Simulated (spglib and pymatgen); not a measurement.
## ErGa₃Os: one structure

An unreduced description of a crystal follows.

```
ErGa3Os
1.0
   -0.89281    -1.99891    -5.96323
    2.76356    -8.22093     2.34195
   -5.60890     2.97791    -0.15845
Er Ga Os
3 9 3
Direct
  0.49072   0.60678   0.08741
  0.99072   0.60678   0.58741
  0.49072   0.10678   0.08741
  0.20132   0.89618   0.58741
  0.49072   0.60678   0.58741
  0.20132   0.89618   0.16621
  0.20132   0.31738   0.00861
  0.78012   0.31738   0.58741
  0.20132   0.31738   0.58741
  0.78012   0.31738   0.00861
  0.78012   0.89618   0.58741
  0.78012   0.89618   0.16621
  0.99072   0.60678   0.08741
  0.99072   0.10678   0.08741
  0.49072   0.10678   0.58741
```

Problem. What is the symmetry of this crystal? Give space group, standard cell and sites.

Solution. Cubic, point group m-3m, Pearson symbol cP15; the primitive cell holds 15 atoms. Sites, in one of the equivalent choices of origin:

Space group Pm-3m (No. 221); a = b = c = 6.3524 Å, α = β = γ = 90.00°

| atom | site | symmetry | x | y | z |
|---|---|---|---|---|---|
| Er | 3d | 4/mm.m | 0.0000 | 0.0000 | 0.5000 |
| Ga | 8g | .3m | 0.2894 | 0.2894 | 0.2894 |
| Ga | 1a | m-3m | 0.0000 | 0.0000 | 0.0000 |
| Os | 3c | 4/mm.m | 0.0000 | 0.5000 | 0.5000 |

Coordinates from mp-1213036 of the Materials Project (computed, not measured). (spglib and pymatgen; tolerance 0.01 Å.)
